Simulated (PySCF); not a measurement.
Gas-phase reaction: 3 CH3SiHCl2 + C2H2 (acetylene) + SiHCl3 = 4 SiCl + 5 CH3Cl

Method: PySCF energies (xtb for GFN2) plus ideal-gas RRHO corrections (1 bar). † marks an energy on the PBE0/def2-TZVP geometry and frequencies; other levels use their own. MP2 freezes the core. Open shells (unrestricted): SiCl (multiplicity 2); the rest are closed-shell singlets. GFN2 has no spin-polarisation term. Spin-orbit splitting is ignored; it lowers the true energy and changes the entropy of SiCl. B3LYP is the form with VWN-RPA correlation. MP2 isn't extrapolated to the basis-set limit.

```json
[
 {"level": "B3LYP/def2-TZVP†", "ΔH°(298 K), kJ": "[?]"},
 {"level": "BLYP/def2-TZVP†", "ΔH°(298 K), kJ": "1401"},
 {"level": "GFN2-xTB", "ΔH°(298 K), kJ": "[?]"},
 {"level": "MP2/def2-SVP†", "ΔH°(298 K), kJ": "1625"},
 {"level": "PBE/def2-TZVP†", "ΔH°(298 K), kJ": "1486"},
 {"level": "PBE0/def2-QZVP†", "ΔH°(298 K), kJ": "[?]"},
 {"level": "PBE0/def2-SVP†", "ΔH°(298 K), kJ": "[?]"},
 {"level": "r2SCAN/def2-TZVP†", "ΔH°(298 K), kJ": "1624"},
 {"level": "ωB97X-V/def2-TZVP†", "ΔH°(298 K), kJ": "1629"}
]
```

### Question
What belongs in the gaps?

### Answer

- B3LYP/def2-TZVP†, ΔH°(298 K), kJ: 1476
- GFN2-xTB, ΔH°(298 K), kJ: 1429
- PBE0/def2-QZVP†, ΔH°(298 K), kJ: 1538
- PBE0/def2-SVP†, ΔH°(298 K), kJ: 1535
